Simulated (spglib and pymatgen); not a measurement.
## Ba2HoSbO6: a form to analyse

This cell was written in a non-standard basis with a shifted origin.

```
CELL_PARAMETERS angstrom
      4.25218     4.25218     0.00000
      4.25218     8.50437     4.25218
      8.50437     8.50437     8.50437
ATOMIC_POSITIONS crystal
  Ba 0.76082 0.23863 0.87976
  Ba 0.76082 0.23863 0.37976
  Ho 0.76082 0.23863 0.62976
  O  0.23576 0.23863 0.89229
  O  0.28588 0.23863 0.36723
  O  0.76082 0.71357 0.89229
  O  0.23576 0.76369 0.36723
  O  0.28588 0.71357 0.89229
  O  0.76082 0.76369 0.36723
  Sb 0.76082 0.23863 0.12976
```

**Question.** What is the symmetry of this crystal? Give space group, standard cell and sites.

**Answer.** Cubic, point group m-3m, Pearson symbol cF40; the primitive cell holds 10 atoms. Sites, in one of the equivalent choices of origin:

Space group Fm-3m (No. 225); a = b = c = 8.5044 Å, α = β = γ = 90.00°

| atom | site | symmetry | x | y | z |
|---|---|---|---|---|---|
| Ba | 8c | -43m | 0.2500 | 0.2500 | 0.2500 |
| Ho | 4a | m-3m | 0.0000 | 0.0000 | 0.0000 |
| Sb | 4b | m-3m | 0.5000 | 0.5000 | 0.5000 |
| O | 24e | 4m.m | 0.0000 | 0.0000 | 0.2625 |

Structure: Materials Project mp-6687, relaxed with DFT. Worked out with spglib and pymatgen to 0.01 Å.
